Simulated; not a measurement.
Defect: Al vacancy in ScAl (Pm-3m), neutral cell. The step: one Al atom jumps into the vacancy from a nearby Al site; the atom moves 3.43 Å along (-1.02, 0.00, 0.00) of the unit cell; the moving atom starts with neighbours Al at 3.33, Al at 3.36, 3 Al at 3.38; 4 Sc at 2.90, 4 Sc at 2.93 Å and ends with Al at 3.33, Al at 3.36, 3 Al at 3.38; 4 Sc at 2.90, 4 Sc at 2.93 Å. A PBE band (plane-wave PAW, a 2×2×3 k-point mesh shifted by half a step, 36 host sites, 17 SCF runs with any check of the saddle's order, static, no finite-size correction) gives a forward barrier of 2.50 eV. The saddle point's order was not checked, and it lies on a symmetry element of the cell, where a band can be held. Forms of the defect that were not tried may lie lower.

Single points at the band's start and saddle point can refine it. Rough cost of one point, in units of the band's mean SCF on the same machine:

```
Level                                                          Cost of one point
-------------------------------------------------------------  -----------------
PBE, a 3×3×4 k-point mesh shifted by half a step                         about 3
r2SCAN at 500 eV, a 2×2×3 k-point mesh shifted by half a step            about 2
```

**Question.** Which of these move the barrier by more than 0.1 eV, and how far does each move it?

**Answer.** PBE, a 3×3×4 k-point mesh shifted by half a step: -0.03 eV; r2SCAN at 500 eV, a 2×2×3 k-point mesh shifted by half a step: +0.25 eV. Each functional is compared with PBE at the same k-points.

The program is a quantum-chemistry and plane-wave code.
